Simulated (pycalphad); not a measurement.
Effect of Cu content in Al-Cu

Computed with pycalphad from the COST 507 light-alloy database (1999), at 1 atm. These are 1990s assessments: newer ones move some temperatures and phases. Phase fractions are per mole of atoms.

Task: One of these alloys has its liquidus at 1003 K, its solidus at 869 K, and holds ALCU_THETA 0.51, ALCU_ETA 0.49 at 810 K. Which?
A. Al-47.49Cu (wt.%)
B. Al-74.6Cu (wt.%)
C. Al-62.68Cu (wt.%)

Result: C, Al-62.68Cu (wt.%). The others: Al-47.49Cu (wt.%), liquidus 863, solidus 821; Al-74.6Cu (wt.%), liquidus 1174, solidus 1009

Database names, with the compositions (at.%) that they take in these runs: ALCU_THETA: Al 67 Cu 32; ALCU_ETA: Cu 50 Al 49.
